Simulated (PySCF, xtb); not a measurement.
C₃H₇FOSi, SMILES C[SiH2][C@@H](F)C=O.

GFN2-xTB in xtb 6.7.1 at its own geometry gives an orbital gap of 3.68 eV and a dipole moment of 3.17 D.

Coordinates come from a PBE-D3(BJ)/def2-SVP optimisation. The structure was generated by enumeration; whether it is a known compound was not checked. Other conformers were not sampled.

What does PBE/def2-TZVP (PySCF) give? (Estimate from the structure and the level; the computed values follow.)

gap 3.79 eV (levels -6.10 and -2.30 eV), dipole 2.40 D.
